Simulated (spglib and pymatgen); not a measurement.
Space group P4/nmm, origin choice 1 (No. 129); a = 8.096 Å, b = 8.096 Å, c = 4.634 Å, α = 90.00°, β = 90.00°, γ = 90.00°

```csv
atom,site,symmetry,x,y,z
Tb,2c,4mm,0.0000,0.5000,0.2200
Si,4e,..2/m,0.2500,0.2500,0.5000
Ni,4d,..2/m,0.2500,0.2500,0.0000
Ni,8i,.m.,0.2745,0.0000,0.2712
Ni,8i,.m.,0.0000,0.1466,0.2381
```

Task: Generate every atomic position in the conventional cell.

Result: 26 atoms, in fractional coordinates:

```csv
atom,x,y,z
Tb,0.0000,0.5000,0.2200
Tb,0.5000,0.0000,0.7800
Si,0.2500,0.2500,0.5000
Si,0.2500,0.7500,0.5000
Si,0.7500,0.2500,0.5000
Si,0.7500,0.7500,0.5000
Ni,0.2500,0.2500,0.0000
Ni,0.2500,0.7500,0.0000
Ni,0.7500,0.2500,0.0000
Ni,0.7500,0.7500,0.0000
Ni,0.0000,0.2745,0.7288
Ni,0.0000,0.7255,0.7288
Ni,0.2255,0.5000,0.7288
Ni,0.2745,0.0000,0.2712
Ni,0.5000,0.2255,0.2712
Ni,0.5000,0.7745,0.2712
Ni,0.7255,0.0000,0.2712
Ni,0.7745,0.5000,0.7288
Ni,0.0000,0.1466,0.2381
Ni,0.0000,0.8534,0.2381
Ni,0.1466,0.0000,0.7619
Ni,0.3534,0.5000,0.2381
Ni,0.5000,0.3534,0.7619
Ni,0.5000,0.6466,0.7619
Ni,0.6466,0.5000,0.2381
Ni,0.8534,0.0000,0.7619
```

Coordinates from mp-21601 of the Materials Project (computed, not measured). Analysis: spglib and pymatgen, 0.01 Å.
